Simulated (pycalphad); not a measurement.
An equivalent pycalphad script:

```python
from pycalphad import Database, equilibrium, calculate, variables as v
import numpy as np
db = Database('COST507.tdb')
comps = ['AL', 'TA', 'VA']
phases = ['AL3M_D022', 'AL3TA2_H', 'AL3TA2_L', 'BCC_A2', 'FCC_A1', 'LIQUID', 'SIGMA']
eq = equilibrium(db, comps, phases, {v.X('TA'): 0.846, v.T: np.arange(3050, 499, -75), v.P: 101325, v.N: 1}, output=['HM', 'SM'])
```

All values are pycalphad results on the COST 507 light-alloy database (1999) (1 atm), not direct measurements. No gas phase is included, though pure Al would boil below 3050 K. The database dates from 1999; later assessments differ in places, in temperatures and in the compounds included. Amounts are mole fractions of atoms. Diffusion is slow at the low end, where real alloys seldom reach equilibrium.

Results at three of the temperatures:

```
T = 1550.00 K, P = 101325 Pa, N = 1 mol of atoms
G = -106169 J/mol, H = 23041 J/mol, S = 83.36 J/(mol K)  (SER reference)
chemical potentials (J/mol): Al -143718, Ta -99334
phase             fraction      x(Al)      x(Ta)
BCC_A2              0.5130     0.0444     0.9556
SIGMA               0.4870     0.2694     0.7306
```

```
T = 800.00 K, P = 101325 Pa, N = 1 mol of atoms
G = -50295 J/mol, H = 726 J/mol, S = 63.78 J/(mol K)  (SER reference)
chemical potentials (J/mol): Al -103191, Ta -40666
phase             fraction      x(Al)      x(Ta)
SIGMA               0.5675     0.2667     0.7333
BCC_A2              0.4325     0.0061     0.9939
```

```
T = 650.00 K, P = 101325 Pa, N = 1 mol of atoms
G = -41147 J/mol, H = -3427 J/mol, S = 58.03 J/(mol K)  (SER reference)
chemical potentials (J/mol): Al -97150, Ta -30953
phase             fraction      x(Al)      x(Ta)
SIGMA               0.5733     0.2667     0.7333
BCC_A2              0.4267     0.0026     0.9974
```

Changes of the phase set, refined by bisection:

```json
[
 {"T (K)": "2992.8", "phases above": "LIQUID", "phases below": "BCC_A2 + LIQUID"},
 {"T (K)": "2270.4", "phases above": "BCC_A2 + LIQUID", "phases below": "BCC_A2 + SIGMA"}
]
```

Database names, with the compositions (at.%) that they take in these runs: SIGMA: Ta 72 Al 27. BCC_A2 is bcc.
